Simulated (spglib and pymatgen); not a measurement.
Data:

```
Ba3MgRu2O9
1.0
    5.85598     0.00000     0.00000
   -2.92799     5.07143     0.00000
    0.00000     0.00000    14.12380
Ba Mg Ru O
6 2 4 18
Direct
  0.66667   0.33333   0.91137
  0.33333   0.66667   0.08863
  0.33333   0.66667   0.41137
  0.66667   0.33333   0.58863
  0.00000   0.00000   0.25000
  0.00000   0.00000   0.75000
  0.00000   0.00000   0.50000
  0.00000   0.00000   0.00000
  0.33333   0.66667   0.83920
  0.66667   0.33333   0.16080
  0.66667   0.33333   0.33920
  0.33333   0.66667   0.66080
  0.65416   0.82708   0.91475
  0.34584   0.17292   0.08525
  0.82708   0.65416   0.41475
  0.17292   0.34584   0.58525
  0.17292   0.82708   0.91475
  0.82708   0.17292   0.08525
  0.34584   0.17292   0.41475
  0.65416   0.82708   0.58525
  0.17292   0.34584   0.91475
  0.82708   0.65416   0.08525
  0.82708   0.17292   0.41475
  0.17292   0.82708   0.58525
  0.49229   0.98457   0.75000
  0.50771   0.01543   0.25000
  0.50771   0.49229   0.25000
  0.49229   0.50771   0.75000
  0.01543   0.50771   0.75000
  0.98457   0.49229   0.25000
```

**Question.** What is the symmetry of this crystal? Give space group, standard cell and sites.

**Answer.** Hexagonal, point group 6/mmm, Pearson symbol hP30; the primitive cell holds 30 atoms. Sites, in one of the equivalent choices of origin:

Space group P6₃/mmc (No. 194); a = 5.856 Å, b = 5.856 Å, c = 14.124 Å, α = 90.00°, β = 90.00°, γ = 120.00°

```tsv
atom	site	symmetry	x	y	z
Ba	4f	3m.	0.3333	0.6667	0.0886
Ba	2b	-6m2	0.0000	0.0000	0.2500
Mg	2a	-3m.	0.0000	0.0000	0.0000
Ru	4f	3m.	0.6667	0.3333	0.1608
O	12k	.m.	0.3458	0.1729	0.0853
O	6h	mm2	0.5077	0.0154	0.2500
```

The structure is the DFT-relaxed one (GGA, GGA+U or r2SCAN) of Materials Project entry mp-6520. Analysis: spglib and pymatgen, 0.01 Å.
